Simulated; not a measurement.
# BaLiGe (built on the sites of a database entry of BaLiSi): from the cell to its phonons, part 2 of 3

Wanted: phonon frequencies of BaLiGe (built on the sites of a database entry of BaLiSi) and what follows from them.

DFT PBE+D4, scalar-relativistic, plane waves, PAW.

So far. Step 3 (Tight relaxation): The forces vanish by symmetry and the pressure is 0.000 GPa, within the tolerances set. The cell now holds 27.49 Å³/atom. The relaxed cell has a = 4.945, c = 3.894 Å (conventional setting).

The structure was built from a prototype and need not be the compound's stable phase.

## 4. Linear response at the zone centre

The zone centre comes first: it holds the modes that light can see, as far as symmetry allows. No field response is asked, since the mesh shows no gap.

input.yaml reads:

```yaml
crystal:
  lattice:
    - [4.9450818579, 2.8547e-06, 0.0]
    - [-2.4725434012, 4.2825650854, 0.0]
    - [0.0, 0.0, 3.8936167477]
  atoms:
    - { symbol: Ba, position: [0.6666666667, 0.3333333333, 0.0] }
    - { symbol: Li, position: [0.0, 0.0, 0.5] }
    - { symbol: Ge, position: [0.3333333333, 0.6666666667, 0.5] }
kpoints:
  mp_grid: { grid: [12, 12, 12] }
hamiltonian:
  xc: pbe
  dispersion: d4
scf:
  occupations: { method: methfessel_paxton, width: 0.2 }
output:
  eigenvalues: true
phonons:
  method: dfpt
```

Command:

```
$ dft run input.yaml --threads 4 --pin off --max-ram 14336MiB --backend cpu --events-out ev --progress --plain --runs-dir out
```

Numbers of over 12 decimals in the logs are rounded to 6 here.

The log of the run:

```text
[...]
Crystal: 3 atoms, lattice volume = 82.458 Å³
Basis set: ecut = 420 eV, 1639 PW (Γ), exchange–correlation on 72×72×54 points (8 copies of the dense FFT grid, shifted against one another)
Bands: 18, of which v1, the nominal top of the filled ones, is band 14 counted from 1 (13 counted from 0)
Symmetry: 12 space group operations
k-points: 476 of 1728 (irreducible under 2 space group operations, time reversal used)
[...]
SCF iter   1: F=—  HF=-10450.803025 eV  |F-HF|=—  |Δ(HF+E_count)|=         —  Δρ=1.37e-3  dr2=3.63e-3  ethr=1.77e-3  ⟨swp⟩=8.8  Hψ=49729  notcnv=0
[...]
SCF iter  10: F=-10450.802263 eV  HF=-10450.802263 eV  |F-HF|=3.64e-12  |Δ(HF+E_count)|=    0.00e0  S|Δr|=    0.00e0  Δρ=3.47e-8  dr2=1.22e-12  ethr=1.00e-12  ⟨swp⟩=6.4  Hψ=42700  notcnv=0
SCF 1 converged in 10 iterations: F = -10450.802263 eV  dr2 = 1.22e-12
[...]
DFPT response loops at Γ: preconditioner auto → Kerker (q_TF=auto, 2.265 Å⁻¹) (partly filled bands, converged f_vac=0.000); β = 1.00, the filter's whole step (`scf.mixing.beta` (0.50) is not read by the response loops under this deck's `scf.mixing.preconditioner`; to damp them name `kerker` or `kerker_dos`, under which they read `scf.mixing.beta`, and type it under 1.00, their step now; both keys bind the ground state too); Broyden in place of MSR1
SCF converged after 10 iterations
[...]
Free energy (F): -10450.802263 eV
[...]
Internal energy: -10450.802967 eV  (E = F + TS)
E sigma→0 (E₀):  -10450.802439 eV
Entropy (-TS):   0.000704 eV (0.235 meV/atom)
Fermi energy:    6.851026 eV
[...]
--- Band table (eV; the first three rows and the last of 476) ---
  k-point 0: bands = [... 10 lower, -0.7855, 6.1764, 6.1764, 7.9099, 8.2979, 9.0696, 10.8869, 10.8869]
  k-point 1: bands = [... 10 lower, -0.7128, 6.2276, 6.2276, 7.6775, 8.2802, 9.2804, 10.3669, 10.3669]
  k-point 2: bands = [... 10 lower, -0.5124, 6.3752, 6.3752, 6.9030, 8.7158, 9.6330, 9.6344, 9.6344]
  k-point 475: bands = [... 10 lower, 0.1004, 5.3634, 5.7216, 6.8091, 7.8207, 9.8966, 11.1055, 11.8093]
--- Phonons (Γ-DFPT): 6 representative perturbations + reference, on 476 of 1728 k-points (Σ response iterations 22) ---
  k mesh reduced under 2 symmetry operations, with k and −k counted as one. Each operation leaves every solved perturbation unchanged. A smaller set is not used because it would not reduce the number of displacements times k-points to solve
  ASR residual: 1.677e-5 → 0.000e0 eV/Å²; symmetrization residual: 9.588e-5 eV/Å²
  pairwise dispersion correction: d4 (s6 = 1.0, s8 = 0.95948085, s9 = 1.0, a1 = 0.38574991, a2_bohr = 4.80688534), with the weights of each atom's references fixed at the reference crystal's, and the forces and stress that the weights' published response gives there kept as a pressure on the atom's counted neighbours (hamiltonian.dispersion)
  ASR residual per site (eV/Å²): 8.31e-6 7.34e-6 1.68e-5
  Γ frequencies (cm⁻¹): 0.00 0.00 0.00 103.61 111.82 111.82 247.15 297.22 297.22
  non-analytic LO–TO correction: not included (Born effective charges unavailable; polar crystals: no LO–TO splitting at Γ)
```

Wall time 2.1 min (4 threads of Intel Xeon Platinum 8488C (Sapphire Rapids), shared host); peak memory 2.5 GiB; 7.8 min of CPU time.

In the SCF lines HF is the Harris–Foulkes energy and dr2 the Hartree energy of the density residual, in eV; the loop may stop once dr2 is under the threshold and the program's other checks hold. Hψ counts applications of the Hamiltonian.

Numbers from this step:

* sum-rule residual before enforcement: 1.68e-5 eV/Å²
* point group: -6m2
* highest optical mode at the zone centre (no LO-TO term): 297.2 cm⁻¹
* lowest optical zone-centre mode: 103.6 cm⁻¹

Patterns of degenerate modes are one choice out of their space. The modes at Γ (shares of kinetic energy by element, %):

| mode | frequency (cm⁻¹) | symmetry | Ba % | Li % | Ge % |
| --- | --- | --- | --- | --- | --- |
| 1 | 0.0 | acoustic | 63 | 3 | 33 |
| 2 | 0.0 | acoustic | 63 | 3 | 33 |
| 3 | 0.0 | acoustic | 63 | 3 | 33 |
| 4 | 103.6 | A2'' | 34 | 0 | 66 |
| 5 | 111.8 | E' | 36 | 1 | 63 |
| 6 | 111.8 | E' | 36 | 1 | 63 |
| 7 | 247.2 | A2'' | 3 | 97 | 1 |
| 8 | 297.2 | E' | 1 | 96 | 3 |
| 9 | 297.2 | E' | 1 | 96 | 3 |

Displacements in mode 4 (103.6 cm⁻¹), the largest set to 1:
```
Ba1  0.00  0.00 -0.52
Li2  0.00  0.00 -0.13
Ge3  0.00  0.00  1.00
```

Displacements in mode 9 (297.2 cm⁻¹), the largest set to 1:
```
Ba1  0.00 -0.02  0.00
Li2  0.00  1.00  0.00
Ge3  0.00 -0.06  0.00
```

Before it was imposed, the acoustic sum rule was missed by 1.7e-5 eV/Å². Small misses are needed for a sound result but don't prove that mesh and cutoff are converged. The lowest optical mode is real, 104 cm⁻¹.

## 5. The dispersion

Stability and thermal properties need the whole zone. Linear response on a 2×2×2 q mesh gives force constants as far as a supercell of that size would.

input.yaml, as its differences from that of step 4:

```diff
@@ -20 +20,9 @@
   method: dfpt
+  qmesh: [2, 2, 2]
+  temperatures: { t_max: 1000, t_step: 50 }
+  qpath:
+    path:
+      - [[0.0, 0.0, 0.0], [0.5, 0.0, 0.0], [0.33333333, 0.33333333, 0.0], [0.0, 0.0, 0.0], [0.0, 0.0, 0.5], [0.5, 0.0, 0.5], [0.33333333, 0.33333333, 0.5], [0.0, 0.0, 0.5]]
+      - [[0.5, 0.0, 0.5], [0.5, 0.0, 0.0]]
+      - [[0.33333333, 0.33333333, 0.5], [0.33333333, 0.33333333, 0.0]]
+    npoints: 10
```

The log of the run:

```text
[...]
Crystal: 3 atoms, lattice volume = 82.458 Å³
Basis set: ecut = 420 eV, 1639 PW (Γ), exchange–correlation on 72×72×54 points (8 copies of the dense FFT grid, shifted against one another)
Bands: 18, of which v1, the nominal top of the filled ones, is band 14 counted from 1 (13 counted from 0)
Symmetry: 12 space group operations
k-points: 133 of 1728 (time reversal used)
[...]
SCF iter   1: F=—  HF=-10450.803016 eV  |F-HF|=—  |Δ(HF+E_count)|=         —  Δρ=1.38e-3  dr2=3.64e-3  ethr=1.77e-3  ⟨swp⟩=8.7  Hψ=13802  notcnv=0
[...]
SCF iter  10: F=-10450.802263 eV  HF=-10450.802263 eV  |F-HF|=1.82e-12  |Δ(HF+E_count)|=  1.82e-12  S|Δr|=    0.00e0  Δρ=3.28e-8  dr2=9.10e-13  ethr=1.00e-12  ⟨swp⟩=6.5  Hψ=12013  notcnv=0
SCF 1 converged in 10 iterations: F = -10450.802263 eV  dr2 = 9.10e-13
[...]
phonons: the bands overlap, so this run is a metal and interpolates without the dipole-dipole term. If the crystal is really an insulator or semiconductor, its LO-TO splitting is missing
NSCF: frozen V_eff on 133 k-points
[...]
DFPT response loops at q = (0, 0, 0) (fractional): preconditioner auto → Kerker (q_TF=auto, 2.265 Å⁻¹) (partly filled bands, converged f_vac=0.000); β = 1.00, the filter's whole step (`scf.mixing.beta` (0.50) is not read by the response loops under this deck's `scf.mixing.preconditioner`; to damp them name `kerker` or `kerker_dos`, under which they read `scf.mixing.beta`, and type it under 1.00, their step now; both keys bind the ground state too); Broyden in place of MSR1
[...]
SCF converged after 10 iterations
[...]
Free energy (F): -10450.802263 eV
[...]
Internal energy: -10450.802967 eV  (E = F + TS)
E sigma→0 (E₀):  -10450.802439 eV
Entropy (-TS):   0.000704 eV (0.235 meV/atom)
Fermi energy:    6.851026 eV
[...]
--- Band table (eV; the first three rows and the last of 133) ---
  k-point 0: bands = [... 10 lower, -0.7855, 6.1764, 6.1764, 7.9099, 8.2979, 9.0696, 10.8869, 10.8869]
  k-point 1: bands = [... 10 lower, -0.7128, 6.2276, 6.2276, 7.6775, 8.2802, 9.2804, 10.3669, 10.3669]
  k-point 2: bands = [... 10 lower, -0.5124, 6.3752, 6.3752, 6.9030, 8.7158, 9.6330, 9.6344, 9.6344]
  k-point 132: bands = [... 10 lower, 0.0583, 5.1655, 5.8583, 6.9743, 8.0172, 9.9451, 10.4913, 12.5283]
--- Phonons (Γ-DFPT): 6 representative perturbations + reference (Σ response iterations 19) ---
  ASR residual: 1.716e-5 → 0.000e0 eV/Å²; symmetrization residual: 1.330e-6 eV/Å²
[...]
ASR residual per site (eV/Å²): 9.47e-6 7.02e-6 1.72e-5
  Γ frequencies (cm⁻¹): 0.00 0.00 0.00 103.61 111.82 111.82 247.15 297.22 297.22
--- Phonons (arbitrary-q DFPT): 4 irreducible q on the 2×2×2 mesh ---
  q = [0.0000, 0.0000, 0.0000] (star 1, of the zone-centre solve; hermiticity 9.35e-7, symmetrization 9.81e-8): -0.00 -0.00 0.00 103.61 111.82 111.82 247.15 297.22 297.22
  q = [0.0000, 0.0000, -0.5000] (star 1, 6 solved perturbations in 1953 linear systems a pass and spin channel, the states on 518 of 1728 k-point pairs; hermiticity 6.44e-7, symmetrization 1.52e-7): -97.04 71.44 71.44 91.18 91.18 97.89 253.21 301.60 301.60
[...]
sum rule: each row above includes the acoustic sum rule's correction from the zone centre's row sums; it moved no ω² by more than (0.52 cm⁻¹)²
  mesh force constants: q→R imaginary residual 1.54e-17; ASR residual 1.716e-5 → 0.000e0 eV/Å²; symmetrization residual 3.109e-15 eV/Å²
  interpolated dispersion: 93 rows × 9 modes
  density of states and harmonic sums: on the 16×16×16 q-mesh, interpolated from the force constants of a 2×2×2 supercell (no non-analytic term)
  largest difference from the sums on the solved wave vectors: F 7.94e-2 eV, S 9.96e-5 and C_V 2.44e-5 eV/K
  zero-point energy: 0.080931 eV/cell   skipped modes (ω ≤ 0): 175, of them read as no rigid motion or as one in doubt: 172 (6.401e-1 modes/cell left out, lowest -104.96 cm⁻¹)   left out of the sums: 7.12e-2 of the cell's modes: C_V's classical limit lies that fraction below 3 k_B per atom; for a crystal, a wire or a layer, F and S can be off by more, and a phonons.interpolated_qmesh denser along its periods is the remedy for the sampling
```

It took 6 min on 4 threads; peak memory 2.2 GiB; 23 min of CPU time.

Numbers from this step:

| Property | Result |
| --- | --- |
| sum-rule residual before enforcement | 1.72e-5 eV/Å² |
| lowest frequency on the path | -105.0 cm⁻¹ |
| highest frequency on the path or at a solved wavevector | 304 cm⁻¹ |
| lowest mode on the q mesh (acoustic modes at Γ apart) | -105.0 cm⁻¹ |

Frequencies (cm⁻¹) solved at each irreducible wavevector; negative means imaginary. Frequencies by wavevector, by row:

| q in reciprocal lattice units | star | mode 1 | mode 2 | mode 3 | mode 4 | mode 5 | mode 6 | mode 7 | mode 8 | mode 9 |
| --- | --- | --- | --- | --- | --- | --- | --- | --- | --- | --- |
| 0 0 0 | 1 | 0 | 0 | 0 | 103.6 | 111.8 | 111.8 | 247.2 | 297.2 | 297.2 |
| 0 0 -0.5 | 1 | -97 | 71.4 | 71.4 | 91.2 | 91.2 | 97.9 | 253.2 | 301.6 | 301.6 |
| 0 -0.5 0 | 3 | 56.6 | 61 | 87.2 | 88.4 | 112.2 | 130 | 235.7 | 299.6 | 303.4 |
| 0 -0.5 -0.5 | 3 | -105 | 67.1 | 73.8 | 74.2 | 111.1 | 126 | 260.4 | 292.8 | 295.1 |

Interpolated from a 2×2×2 q mesh, rough between the solved points. Phonon branches along the path, in cm⁻¹:

| point | branch 1 | branch 2 | branch 3 | branch 4 | branch 5 | branch 6 | branch 7 | branch 8 | branch 9 |
| --- | --- | --- | --- | --- | --- | --- | --- | --- | --- |
| Γ | 0 | 0 | 0 | 104 | 112 | 112 | 247 | 297 | 297 |
| halfway | 38 | 39 | 67 | 97 | 113 | 118 | 242 | 299 | 300 |
| M | 57 | 61 | 87 | 88 | 112 | 130 | 236 | 300 | 303 |
| halfway | 62 | 63 | 83 | 87 | 117 | 130 | 235 | 300 | 304 |
| K | 64 | 72 | 76 | 86 | 121 | 131 | 234 | 300 | 304 |
| halfway | 44 | 45 | 72 | 95 | 115 | 118 | 240 | 299 | 301 |
| Γ | 0 | 0 | 0 | 104 | 112 | 112 | 247 | 297 | 297 |
| halfway | -52 | 43 | 43 | 91 | 106 | 106 | 250 | 299 | 299 |
| A | -97 | 71 | 71 | 91 | 91 | 98 | 253 | 302 | 302 |
| halfway | -102 | 73 | 74 | 75 | 102 | 117 | 257 | 297 | 298 |
| L | -105 | 67 | 74 | 74 | 111 | 126 | 260 | 293 | 295 |
| halfway | -104 | 62 | 68 | 83 | 114 | 124 | 261 | 292 | 296 |
| H | -104 | 56 | 68 | 86 | 119 | 120 | 261 | 291 | 296 |
| halfway | -103 | 69 | 72 | 79 | 104 | 119 | 258 | 296 | 298 |
| A | -97 | 71 | 71 | 91 | 91 | 98 | 253 | 302 | 302 |
| jump to L | -105 | 67 | 74 | 74 | 111 | 126 | 260 | 293 | 295 |
| halfway | -50 | 64 | 65 | 85 | 112 | 128 | 249 | 296 | 299 |
| M | 57 | 61 | 87 | 88 | 112 | 130 | 236 | 300 | 303 |
| jump to H | -104 | 56 | 68 | 86 | 119 | 120 | 261 | 291 | 296 |
| halfway | -48 | 66 | 66 | 82 | 121 | 125 | 249 | 298 | 298 |
| K | 64 | 72 | 76 | 86 | 121 | 131 | 234 | 300 | 304 |

The phonon branches as a text plot (rows in cm⁻¹):

```
    295 |********************************************************
    278 |
    261 |                       *********************     **
    244 |******      ***********                     *****  ****
    227 |      ******                                           *
    210 |
    193 |
    176 |
    159 |
    142 |
    125 |   ***********             ************   **************
    108 |********     *********   *********  *************
     91 |  *************    ********      ****  ***   *******   *
     74 |   **   ******         **********************  *********
     57 |  * ********* **     **         *****       ********  **
     40 |  **         **     *
     23 |**             **  *                          *      *
      6 |*               ***
    -11 |                  *
    -28 |                   **
    -45 |                                             *      *
    -62 |                     *                             *
    -79 |                      *                     *
    -96 |                       *********************     **
         Γ     M   K      Γ      A     L   H     A|L    M|H     K
```

Tetrahedra on a 16×16×16 mesh, mean over bins of 5 cm-1. Interpolated from a 2×2×2 q mesh, rough between the solved points. Table of phonon density of states by wavenumber; read off at these points:

wavenumber (cm⁻¹), phonon density of states (1/cm⁻¹/cell) and a bar:
```
     -108      0.000 
      -92      0.012 #
      -78      0.008 #
      -68      0.005 #
      -52      0.005 #
      -38      0.003 
      -22      0.003 
       -8      0.002 
        8      0.003 
       18      0.004 
       32      0.010 #
       48      0.020 ##
       62      0.090 ##########
       68      0.115 ############
       78      0.053 ######
       82      0.101 ###########
       92      0.018 ##
      102      0.019 ##
      112      0.125 #############
      118      0.075 ########
      132      0.002 
      148      0.000 
      162      0.000 
      178      0.000 
      188      0.000 
      202      0.000 
      218      0.000 
      232      0.001 
      248      0.040 ####
      258      0.044 #####
      262      0.006 #
      272      0.000 
      288      0.000 
      298      0.284 ##############################
      302      0.075 ########
```

(Continued in part 3 of 3.)

[Logs are printed without paths, hosts, clocks, repeated set-up lines and the standing remarks that a program may print on its own settings, such as how far it seeks lower states.]

[Hosts, paths, dates, database ids (printed as entryN), source tags and the programs' standing remarks are cut or masked in the printed files.]
